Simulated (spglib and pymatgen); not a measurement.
Space group Fm-3m (No. 225); a = b = c = 6.407 Å, α = β = γ = 90.00°

| atom | site | symmetry | x | y | z |
|---|---|---|---|---|---|
| Nd | 4a | m-3m | 0.0000 | 0.0000 | 0.0000 |
| Sb | 4b | m-3m | 0.5000 | 0.5000 | 0.5000 |

Problem. Do the factor-group analysis of the Γ-point phonons.

Solution. Point group m-3m, 2 atoms in the primitive cell, 6 modes. Γ = 2T1u. Acoustic: T1u. IR active: T1u. Raman active: none. Silent: none. (Labels as in phonopy's character tables, standard setting.)

Problem. State what symmetry allows for the dielectric, piezoelectric and elastic tensors.

Solution. 
```
Quantity                                                                                Value
------------------------  -------------------------------------------------------------------
Point group                                                                              m-3m
Centre of inversion                                                                       yes
Chiral (Sohncke) group                                                                     no
Spontaneous polarisation                                                            forbidden
Dielectric tensor                                       1 independent; non-zero ε11, ε22, ε33
Piezoelectric tensor                                                                 all zero
Elastic tensor            3 independent; non-zero C11, C12, C13, C22, C23, C33, C44, C55, C66
```

(Cartesian frame: a along x, b in the xy plane; Voigt indices.)

The structure is the DFT-relaxed one (GGA, GGA+U or r2SCAN) of Materials Project entry mp-1586. By spglib and pymatgen, symprec 0.01 Å.
